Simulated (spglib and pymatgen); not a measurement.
Consider the following.

```
Na3DyBr6
1.0
    7.19172     0.00000     0.00000
    0.00000     7.67470     0.00000
   -7.03911     0.00000    10.70401
Na Dy Br
6 2 12
Cartesian
  3.59586   3.83735   0.00000
  0.07631   0.00000   5.35200
  3.41105   0.65910   2.54349
 -3.25844   7.01560   8.16052
  0.26112   4.49645   2.80852
 -0.10850   3.17825   7.89549
 -3.51955   3.83735   5.35200
  0.00000   0.00000   0.00000
  2.45449   6.20553   4.50114
 -2.30188   1.46917   6.20286
  1.21768   2.36818   0.85086
 -1.06507   5.30652   9.85314
  4.67186   3.36014   2.77244
 -4.51925   4.31456   7.93156
 -0.99969   7.19749   2.57956
  1.15230   0.47721   8.12445
  1.37130   2.45982   4.65432
 -1.21868   5.21488   6.04969
  2.30087   6.29717   0.69769
 -2.14826   1.37753  10.00632
```

Problem. What is the symmetry of this crystal? Give space group, standard cell and sites.

Solution. Monoclinic, point group 2/m, Pearson symbol mP20; the primitive cell holds 20 atoms. Sites, in one of the equivalent choices of origin:

Space group P2₁/c (No. 14); a = 7.1917 Å, b = 7.6747 Å, c = 12.8111 Å, α = 90.00°, β = 123.33°, γ = 90.00°

```tsv
atom	site	symmetry	x	y	z
Na	2d	-1	0.5000	0.0000	0.5000
Na	4e	1	0.7069	0.0859	0.2376
Dy	2a	-1	0.0000	0.0000	0.0000
Br	4e	1	0.2471	0.3086	0.0795
Br	4e	1	0.0969	0.9378	0.2410
Br	4e	1	0.3837	0.8205	0.0652
```

Structure: Materials Project mp-1210536, relaxed with DFT. By spglib and pymatgen, symprec 0.01 Å.
